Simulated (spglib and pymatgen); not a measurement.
```cif
data_Ag2S24Ti12
_chemical_formula_sum 'Ti12 Ag2 S24'
_space_group_name_H-M_alt 'C2/m'
_space_group_IT_number 12
_space_group_name_Hall '-C 2y'
_cell_length_a 13.88803
_cell_length_b 10.28758
_cell_length_c 5.94379
_cell_angle_alpha 90.000
_cell_angle_beta 115.162
_cell_angle_gamma 90.000
loop_
_atom_site_label
_atom_site_type_symbol
_atom_site_symmetry_multiplicity
_atom_site_Wyckoff_symbol
_atom_site_fract_x
_atom_site_fract_y
_atom_site_fract_z
_atom_site_occupancy
Ti1 Ti 8 j 0.24848 0.16659 0.25335 1
Ti2 Ti 4 i 0.24375 0.00000 0.74711 1
Ag1 Ag 2 b 0.00000 0.50000 0.00000 1
S1 S 8 j 0.13609 0.16771 0.47052 1
S2 S 8 j 0.36082 0.16773 0.02933 1
S3 S 4 i 0.36109 0.00000 0.52521 1
S4 S 4 i 0.36380 0.50000 0.02684 1
```

Problem. Compute the powder pattern for neutron radiation (λ = 1.5401 Å).

Solution. Simulated powder pattern, neutron, λ = 1.5401 Å (kinematic, ideal powder, no thermal factors, coherent scattering alone; the 30 strongest lines at most, above 1 %, up to 2θ = 90°):

```csv
2θ (°),d (Å),I/Imax (%),hkl
11.10,7.961,9.3,(110)
14.08,6.285,35,(200)
28.37,3.143,44,(400)
30.03,2.972,18,(-2 0 2)
30.05,2.970,36,(-1 3 1)
33.27,2.690,51,(002)
33.35,2.684,100,(-3 3 1)
43.13,2.095,16,(600)
53.42,1.713,26,(531)
53.53,1.710,13,(-8 0 2)
61.44,1.507,23,(133)
61.54,1.505,23,(460)
61.59,1.504,23,(-7 3 3)
62.46,1.485,10.0,(-2 6 2)
64.36,1.446,33,(062)
64.40,1.445,16,(-6 0 4)
67.29,1.390,19,(731)
67.43,1.387,9.2,(-10 0 2)
70.82,1.329,15,(333)
70.95,1.327,15,(660)
71.03,1.326,14,(-9 3 3)
78.75,1.214,7.3,(204)
78.99,1.211,15,(-8 6 2)
83.27,1.159,12,(802)
83.45,1.157,24,(-11 3 1)+(-7 5 4)
86.59,1.123,7.0,(-4 6 4)
86.63,1.122,6.9,(-1 9 1)
88.23,1.106,23,(-3 3 5)
88.36,1.105,22,(-6 6 4)
88.36,1.105,23,(-3 9 1)
```

Coordinates from mp-675920 of the Materials Project (computed, not measured). Analysis: spglib and pymatgen, 0.01 Å.
